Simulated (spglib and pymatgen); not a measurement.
# Y2FeC4: one structure

```yaml
crystal:
  lattice:
    - [-3.74405, 4.84410, 2.52190]
    - [3.74405, -4.84410, 2.52190]
    - [3.74405, 4.84410, -2.52190]
  atoms:
    - { symbol: Y, position: [0.35436, 0.84250, 0.19686] }
    - { symbol: Y, position: [0.64564, 0.15750, 0.80314] }
    - { symbol: Y, position: [0.14564, 0.34250, 0.48814] }
    - { symbol: Y, position: [0.85436, 0.65750, 0.51186] }
    - { symbol: Fe, position: [0.25000, 0.25000, 0.00000] }
    - { symbol: Fe, position: [0.75000, 0.75000, 0.00000] }
    - { symbol: C, position: [0.12821, 0.66330, 0.79151] }
    - { symbol: C, position: [0.87179, 0.33670, 0.20849] }
    - { symbol: C, position: [0.37179, 0.16330, 0.53509] }
    - { symbol: C, position: [0.62821, 0.83670, 0.46491] }
    - { symbol: C, position: [0.07695, 0.83460, 0.91155] }
    - { symbol: C, position: [0.92305, 0.16540, 0.08845] }
    - { symbol: C, position: [0.42305, 0.33460, 0.75765] }
    - { symbol: C, position: [0.57695, 0.66540, 0.24235] }
```

**Question.** Compute the reciprocal basis b1, b2, b3 (a_i·b_j = 2π δ_ij).

**Answer.** rows in 1/Å:
```
0.0000  0.6485  1.2457
0.8391  0.0000  1.2457
0.8391  0.6485  0.0000
```

Zone volume 1.356 Å⁻³.

**Question.** How many irreducible k-points remain of a Γ-centred 12×12×12 mesh, with time reversal?

**Answer.** 280 of 1728.

Coordinates from mp-1103537 of the Materials Project (computed, not measured). By spglib and pymatgen, symprec 0.01 Å.
